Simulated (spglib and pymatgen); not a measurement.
The cell below is in an arbitrary setting: basis, origin, orientation and order of atoms are not standard.

```
CELL_PARAMETERS angstrom
      2.67924     2.31798    -2.28156
      0.50002    -1.58152     6.76319
      3.56990    -2.00872    -5.63141
ATOMIC_POSITIONS crystal
  F  0.80146 0.66919 0.93604
  F  0.31576 0.66919 0.42173
  F  0.31576 0.18349 0.93604
  F  0.00088 0.01206 0.59317
  F  0.48657 0.01206 0.10747
  F  0.48657 0.49775 0.59317
  Na 0.90980 0.50729 0.09794
  Na 0.89253 0.17396 0.43127
  Tc 0.90117 0.84062 0.76460
```

Question: Determine the space group and list the independent atoms.

Answer: Trigonal, point group -3m, Pearson symbol hP9; the primitive cell holds 9 atoms. Sites, in one of the equivalent choices of origin:

Space group P-3m1 (No. 164); a = b = 5.544 Å, c = 4.214 Å, α = β = 90.00°, γ = 120.00°

```tsv
atom	site	symmetry	x	y	z
Na	2d	3m.	0.6667	0.3333	0.3247
Tc	1a	-3m.	0.0000	0.0000	0.0000
F	6i	.m.	0.1714	0.3429	0.2432
```

Coordinates from mp-1078535 of the Materials Project (computed, not measured). By spglib and pymatgen, symprec 0.01 Å.
